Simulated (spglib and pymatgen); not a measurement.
Total pair distribution g(r) of the ideal crystal, all pairs weighted alike, broadened by a Gaussian of σ = 0.08 Å:

(r (Å), g(r)): (2.1, 0.00); (2.2, 0.02); (2.3, 0.39); (2.4, 2.54); (2.5, 4.81); (2.6, 3.37); (2.7, 1.43); (2.8, 1.14); (2.9, 1.14); (3.0, 0.70); (3.1, 0.17); (3.2, 0.04); (3.3, 0.24); (3.4, 0.96); (3.5, 1.97); (3.6, 1.76); (3.7, 0.79); (3.8, 0.31); (3.9, 0.28); (4.0, 0.24); (4.1, 0.31); (4.2, 0.92); (4.3, 1.40); (4.4, 1.17); (4.5, 1.76); (4.6, 1.91); (4.7, 1.43); (4.8, 1.28); (4.9, 1.18); (5.0, 0.94); (5.1, 0.53); (5.2, 0.45); (5.3, 0.31); (5.4, 0.31); (5.5, 1.11); (5.6, 1.54); (5.7, 1.15); (5.8, 1.07); (5.9, 1.37); (6.0, 1.48)

Q: Which structure gives this pair distribution?
A. GaAs, P6₃mc (No. 186), a = b = 3.9936 Å, c = 6.5861 Å, α = β = 90.00°, γ = 120.00°
B. Mn3As2, C2/m (No. 12), a = 12.8673 Å, b = 3.4813 Å, c = 8.7022 Å, α = γ = 90.00°, β = 131.71°
C. Mn3Ge, Pm-3m (No. 221), a = b = c = 3.6515 Å, α = β = γ = 90.00°
D. Mn3Ge, P6₃/mmc (No. 194), a = b = 5.1778 Å, c = 4.1784 Å, α = β = 90.00°, γ = 120.00°

A: B, Mn3As2, C2/m (No. 12), a = 12.8673 Å, b = 3.4813 Å, c = 8.7022 Å, α = γ = 90.00°, β = 131.71°

Other candidates: Mn3Ge, DFT-relaxed, Materials Project mp-20139; GaAs, DFT-relaxed, Materials Project mp-8883; Mn3Ge, DFT-relaxed, Materials Project mp-1078873.

Structure: Materials Project mp-28916, relaxed with DFT. Analysis: spglib and pymatgen, 0.01 Å.
